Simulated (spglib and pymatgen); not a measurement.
TbSbPd in P6₃/mmc

```cif
data_Pd2Sb2Tb2
_chemical_formula_sum 'Tb2 Sb2 Pd2'
_space_group_name_H-M_alt 'P63/mmc'
_space_group_IT_number 194
_space_group_name_Hall '-P 6c 2c'
_cell_length_a 4.58148
_cell_length_b 4.58148
_cell_length_c 7.64587
_cell_angle_alpha 90.000
_cell_angle_beta 90.000
_cell_angle_gamma 120.000
loop_
_atom_site_label
_atom_site_type_symbol
_atom_site_symmetry_multiplicity
_atom_site_Wyckoff_symbol
_atom_site_fract_x
_atom_site_fract_y
_atom_site_fract_z
_atom_site_occupancy
Tb1 Tb 2 a 0.00000 0.00000 0.00000 1
Sb1 Sb 2 c 0.33333 0.66667 0.25000 1
Pd1 Pd 2 d 0.66667 0.33333 0.25000 1
```

**Question.** What layers does a cut along (101) meet, and what is the surface unit cell?

**Answer.** Surface mesh 4.581 Å × 8.913 Å, angle 104.9°, area 39.47 Å². The stacking repeats (up to a lateral shift) every 3.522 Å. Layers (atoms within 0.1 Å grouped), per mesh:

| layer | height (Å) | atoms | gap to next (Å) |
|---|---|---|---|
| 1 | 0.00 | Sb | 0.29 |
| 2 | 0.29 | Tb | 0.29 |
| 3 | 0.59 | Sb | 1.17 |
| 4 | 1.76 | Pd | 0.29 |
| 5 | 2.05 | Tb | 0.29 |
| 6 | 2.35 | Pd | 1.17 |

Structure: Materials Project mp-1019315, relaxed with DFT. (spglib and pymatgen; tolerance 0.01 Å.)
